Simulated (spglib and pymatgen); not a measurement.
K₂LiCoF₆: a form to analyse

```cif
data_Co4F24K8Li4
_chemical_formula_sum 'K8 Li4 Co4 F24'
_space_group_name_H-M_alt 'Fm-3m'
_space_group_IT_number 225
_space_group_name_Hall '-F 4 2 3'
_cell_length_a 8.05141
_cell_length_b 8.05141
_cell_length_c 8.05141
_cell_angle_alpha 90.000
_cell_angle_beta 90.000
_cell_angle_gamma 90.000
loop_
_atom_site_label
_atom_site_type_symbol
_atom_site_symmetry_multiplicity
_atom_site_Wyckoff_symbol
_atom_site_fract_x
_atom_site_fract_y
_atom_site_fract_z
_atom_site_occupancy
K1 K 8 c 0.25000 0.25000 0.25000 1
Li1 Li 4 b 0.50000 0.50000 0.50000 1
Co1 Co 4 a 0.00000 0.00000 0.00000 1
F1 F 24 e 0.00000 0.00000 0.24109 1
```

Task: With the formal charges K +1, Li +1, Co +3, F -1, give the electrostatic site potentials and the Ewald energy per formula unit.

Result: Ewald energy -97.22 eV per K2LiCoF6 (-9380 kJ/mol). Potentials: K (8c) -9.63 V, Li (4b) -14.76 V, Co (4a) -29.63 V, F (24e) 11.92 V (zero of potential: the cell average). This is the point-charge term alone, without repulsion, polarisation or covalency.

Coordinates from mp-1111150 of the Materials Project (computed, not measured). Worked out with spglib and pymatgen to 0.01 Å.
